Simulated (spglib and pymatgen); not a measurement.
Y$_{2}$Co$_{7}$B$_{3}$ in P6/mmm

Space group P6/mmm (No. 191); a = b = 5.051 Å, c = 12.717 Å, α = β = 90.00°, γ = 120.00°

```tsv
atom	site	symmetry	x	y	z
Y	1a	6/mmm	0.0000	0.0000	0.0000
Y	1b	6/mmm	0.0000	0.0000	0.5000
Y	2e	6mm	0.0000	0.0000	0.2610
Co	2c	-6m2	0.3333	0.6667	0.0000
Co	6i	2mm	0.5000	0.5000	0.1542
Co	6i	2mm	0.5000	0.5000	0.3844
B	2d	-6m2	0.3333	0.6667	0.5000
B	4h	3m.	0.3333	0.6667	0.2682
```

Question: How many optical modes are there at Γ, of which symmetry, and which show in IR and Raman spectra?

Answer: Point group 6/mmm, 24 atoms in the primitive cell, 72 modes. Γ = 4A1g + 5B1g + 2B2g + 6E1g + 5E2g + 8A2u + 2B1u + 3B2u + 10E1u + 3E2u. Acoustic: A2u + E1u. IR active: 7A2u + 9E1u. Raman active: 4A1g + 6E1g + 5E2g. Silent: 5B1g + 2B2g + 2B1u + 3B2u + 3E2u. (Labels as in phonopy's character tables, standard setting.)

Coordinates from mp-1190692 of the Materials Project (computed, not measured). Analysis: spglib and pymatgen, 0.01 Å.
